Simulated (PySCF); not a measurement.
Gas-phase reaction: 5 c-Si₃H₆ = 3 i-Si₄H₁₀ + 3 Si

Method: PySCF energies plus ideal-gas RRHO corrections (1 bar). † marks an energy on the PBE0/def2-TZVP geometry and frequencies; other levels use their own. CCSD(T) freezes the core. 6-31G* has spherical d functions here. Open shells (unrestricted): Si (multiplicity 3, electronic degeneracy 9); the rest are closed-shell singlets. Spin-orbit splitting is ignored; it lowers the true energy and changes the entropy of Si. B3LYP is the form with VWN-RPA correlation. c-Si₃H₆: computed as isolated molecules; such fragments, hydroxides, amides, oligomers or adducts are transient or little studied in the gas. CCSD(T) isn't extrapolated to the basis-set limit. The harmonic model lacks anharmonicity and excited electronic states, which grow with temperature; levels with a mode under 35 cm⁻¹ are left out. Internal rotation in i-Si₄H₁₀ is treated as a harmonic vibration of one conformer, which makes the entropy rough.

ΔH° and ΔS° at 298 K: B3LYP/6-31G* 422 kJ, 212 J/K; B3LYP/def2-TZVP† 454 kJ, 195 J/K; CCSD(T)/def2-SVP† 347 kJ, 195 J/K; HF/6-31G* 39 kJ, 233 J/K; HF/def2-TZVP† 85 kJ, 195 J/K.

Problem. With the heat capacities included, give log10 K (1 bar) at 600, 800, 1200, 1600, 1800 K from B3LYP/6-31G*, B3LYP/def2-TZVP†, CCSD(T)/def2-SVP†, HF/6-31G*, HF/def2-TZVP†.

Solution. 
```csv
T (K),B3LYP/6-31G*,B3LYP/def2-TZVP†,CCSD(T)/def2-SVP†,HF/6-31G*,HF/def2-TZVP†
600,-25.7,-29.4,-20.1,8.9,2.8
800,-16.5,-19.5,-12.5,9.8,4.7
1200,-7.2,-9.5,-4.8,10.7,6.6
1600,-2.5,-4.4,-0.9,11.3,7.6
1800,-0.9,-2.7,0.4,11.5,8.0
```
